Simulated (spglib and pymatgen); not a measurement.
Space group Immm (No. 71); a = 7.213 Å, b = 9.797 Å, c = 15.933 Å, α = 90.00°, β = 90.00°, γ = 90.00°

| atom | site | symmetry | x | y | z |
|---|---|---|---|---|---|
| Nb | 4i | mm2 | 0.0000 | 0.0000 | 0.0917 |
| Tl | 8l | m.. | 0.0000 | 0.2190 | 0.3331 |
| Tl | 2d | mmm | 0.0000 | 0.5000 | 0.0000 |
| S | 8n | ..m | 0.2477 | 0.1028 | 0.0000 |
| Cl | 8m | .m. | 0.2397 | 0.0000 | 0.2092 |
| Cl | 8l | m.. | 0.0000 | 0.2588 | 0.1353 |
| Cl | 2c | mmm | 0.0000 | 0.0000 | 0.5000 |

Question: Describe the stacking of atomic layers parallel to (001) and the surface mesh of an ideal cut.

Answer: Surface mesh 7.213 Å × 9.797 Å, angle 90.0°, area 70.67 Å². The stacking repeats (up to a lateral shift) every 7.966 Å. Layers (atoms within 0.1 Å grouped), per mesh:

| layer | height (Å) | atoms | gap to next (Å) |
|---|---|---|---|
| 1 | 0.00 | Cl S4 Tl | 1.46 |
| 2 | 1.46 | Nb | 0.70 |
| 3 | 2.16 | Cl2 | 0.50 |
| 4 | 2.66 | Tl2 | 0.67 |
| 5 | 3.33 | Cl2 | 1.30 |
| 6 | 4.63 | Cl2 | 0.67 |
| 7 | 5.31 | Tl2 | 0.50 |
| 8 | 5.81 | Cl2 | 0.70 |
| 9 | 6.51 | Nb | 1.46 |

The structure is the DFT-relaxed one (GGA, GGA+U or r2SCAN) of Materials Project entry mp-555900. Analysis: spglib and pymatgen, 0.01 Å.
